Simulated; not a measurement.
Space group Pm-3m (No. 221); a = 3.556 Å, b = 3.556 Å, c = 3.556 Å, α = 90.00°, β = 90.00°, γ = 90.00°

| atom | site | symmetry | x | y | z |
|---|---|---|---|---|---|
| Cd | 1a | m-3m | 0.0000 | 0.0000 | 0.0000 |
| Se | 1b | m-3m | 0.5000 | 0.5000 | 0.5000 |

Problem. Decompose the zone-centre vibrations into irreducible representations and say which are IR or Raman active.

Solution. Point group m-3m, 2 atoms in the primitive cell, 6 modes. Γ = 2T1u. Acoustic: T1u. IR active: T1u. Raman active: none. Silent: none. (Labels as in phonopy's character tables, standard setting.)

The structure was relaxed: PBE, not spin-polarised, no dispersion term. These elements were put into this structure type; it need not be a real phase. Worked out with spglib and pymatgen to 0.01 Å.
